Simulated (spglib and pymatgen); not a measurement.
## Pd: one structure

A powder of Pd is hexagonal.

Simulated powder pattern, Co Kα, λ = 1.79026 Å (kinematic, ideal powder, no thermal factors, no anomalous dispersion; the 18 strongest lines at most, above 1 %, up to 2θ = 90°):

```csv
2θ (°),I/Imax (%)
43.94,8.1
45.51,44
46.24,37
49.99,100
56.87,22
65.69,4.8
76.22,9.4
80.79,22
88.50,20
```

Q: Index the lines and give the lattice centring and cell parameters.

A: Centring P, a = 2.763 Å, b = 2.763 Å, c = 9.118 Å, α = 90.00°, β = 90.00°, γ = 120.00°. Lines: 43.94° (1 0 -1 0), 45.51° (1 0 -1 1), 46.24° (0004), 49.99° (1 0 -1 2), 56.87° (1 0 -1 3), 65.69° (1 0 -1 4), 76.22° (1 0 -1 5), 80.79° (1 1 -2 0), 88.50° (1 0 -1 6). The structure behind the pattern has space group P6₃/mmc (No. 194); the lines alone need not fix it.

The structure is the DFT-relaxed one (GGA, GGA+U or r2SCAN) of Materials Project entry mp-1186427. By spglib and pymatgen, symprec 0.01 Å.
